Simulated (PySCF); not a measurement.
Gas-phase reaction: 2 HBO₂ + B₂H₆ ⇌ 4 BO + 4 H₂

Computed with PySCF (xtb for GFN2) and rigid-rotor harmonic-oscillator thermochemistry at 1 bar. † marks an energy on the PBE0/def2-TZVP geometry and frequencies; other levels use their own. CCSD(T) freezes the core. 6-31G* has spherical d functions here. Open shells (unrestricted): BO (multiplicity 2); the rest are closed-shell singlets. GFN2 has no spin-polarisation term. B3LYP is the form with VWN-RPA correlation. CCSD(T) isn't extrapolated to the basis-set limit; its ΔH°(298 K) is 1040.5 kJ in def2-SVP and 1089.6 kJ in def2-TZVPP. The harmonic model lacks anharmonicity and excited electronic states, which grow with temperature; levels with a mode under 35 cm⁻¹ are left out.

| level | ΔE electronic, kJ | ΔH°(298 K), kJ | ΔS°(298 K), J/K | ΔG°(2500 K), kJ |
|---|---|---|---|---|
| B3LYP/def2-TZVP† | 1176 | 1091 | 618 | -504 |
| BLYP/def2-TZVP† | 1105 | 1019 | 618 | -576 |
| CCSD(T)/def2-SVP† | 1126 | 1041 | 618 | -555 |
| GFN2-xTB | 1284 | 1203 | 615 | -366 |
| HF/6-31G* | 992 | 900 | 620 | -718 |
| HF/def2-TZVP† | 998 | 912 | 618 | -683 |
| M06-2X/def2-TZVP† | 1189 | 1104 | 618 | -491 |
| PBE0/def2-QZVP† | 1249 | 1163 | 618 | -432 |
| r2SCAN/def2-TZVP† | 1166 | 1080 | 618 | -515 |
| ωB97M-V/def2-TZVP† | 1251 | 1165 | 618 | -430 |
ΔH° is lowest at HF/6-31G* and highest at GFN2-xTB. No reference value is set beside these.
